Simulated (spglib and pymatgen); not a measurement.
## Sm(GePt)$_{2}$: one structure

```yaml
crystal:
  lattice:
    - [4.37615, 0.00000, 0.00000]
    - [0.00000, 10.02763, 0.00000]
    - [0.00000, 0.00000, 4.36281]
  atoms:
    - { symbol: Sm, position: [0.00000, 0.74696, 0.24986] }
    - { symbol: Sm, position: [0.50000, 0.25304, 0.74986] }
    - { symbol: Ge, position: [0.00000, 0.13204, 0.22366] }
    - { symbol: Ge, position: [0.50000, 0.86796, 0.72366] }
    - { symbol: Ge, position: [0.50000, 0.49822, 0.26926] }
    - { symbol: Ge, position: [0.00000, 0.50178, 0.76926] }
    - { symbol: Pt, position: [0.00000, 0.37601, 0.26968] }
    - { symbol: Pt, position: [0.50000, 0.62399, 0.76968] }
    - { symbol: Pt, position: [0.50000, 0.99776, 0.22153] }
    - { symbol: Pt, position: [0.00000, 0.00224, 0.72153] }
```

Question: Give the reciprocal lattice vectors (with 2π) and the volume of the Brillouin zone.

Answer: rows in 1/Å:
```
1.4358  0.0000  0.0000
0.0000  0.6266  0.0000
0.0000  0.0000  1.4402
```

Zone volume 1.296 Å⁻³.

Question: How many irreducible k-points remain of a Γ-centred 10×6×10 mesh, with time reversal?

Answer: 144 of 600.

Structure: Materials Project mp-1079462, relaxed with DFT. Analysis: spglib and pymatgen, 0.01 Å.
